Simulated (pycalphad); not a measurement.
An equivalent pycalphad script:

```python
from pycalphad import Database, equilibrium, calculate, variables as v
import numpy as np
db = Database('COST507.tdb')
comps = ['ZR', 'SN', 'VA']
phases = ['BCC_A2', 'BCT_A5', 'HCP_A3', 'LIQUID', 'OMEGA', 'SN2ZR', 'SN3ZR5', 'SNZR4']
eq = equilibrium(db, comps, phases, {v.X('SN'): 0.287, v.T: np.arange(2000, 499, -25), v.P: 101325, v.N: 1}, output=['HM', 'SM'])
```

CALPHAD calculation (pycalphad, COST 507 light-alloy database (1999)), 1 atm. These are 1990s assessments: newer ones move some temperatures and phases. Phase fractions are per mole of atoms. Diffusion is slow at the low end, where real alloys seldom reach equilibrium.

Results at three of the temperatures:

```
T = 1850.00 K, P = 101325 Pa, N = 1 mol of atoms
G = -202333 J/mol, H = -7941 J/mol, S = 105.08 J/(mol K)  (SER reference)
chemical potentials (J/mol): Zr -137153, Sn -364262
phase             fraction      x(Zr)      x(Sn)
SN3ZR5              0.6046     0.6250     0.3750
BCC_A2              0.3954     0.8476     0.1524
```

```
T = 1475.00 K, P = 101325 Pa, N = 1 mol of atoms
G = -165393 J/mol, H = -31543 J/mol, S = 90.75 J/(mol K)  (SER reference)
chemical potentials (J/mol): Zr -98293, Sn -332090
phase             fraction      x(Zr)      x(Sn)
SNZR4               0.5029     0.8000     0.2000
SN3ZR5              0.4971     0.6250     0.3750
```

```
T = 825.00 K, P = 101325 Pa, N = 1 mol of atoms
G = -111804 J/mol, H = -51806 J/mol, S = 72.73 J/(mol K)  (SER reference)
chemical potentials (J/mol): Zr -47229, Sn -272229
phase             fraction      x(Zr)      x(Sn)
SNZR4               0.5029     0.8000     0.2000
SN3ZR5              0.4971     0.6250     0.3750
```

Changes of the phase set, refined by bisection:

```
T (K)      phases above    phases below
------  ---------------  --------------
1868.5  liquid + SN3ZR5    bcc + SN3ZR5
1595.8     bcc + SN3ZR5  SN3ZR5 + SNZR4
```

Database names, with the compositions (at.%) that they take in these runs: SN3ZR5: Zr 62 Sn 38; SNZR4: Zr 80 Sn 20. BCC_A2 is bcc.
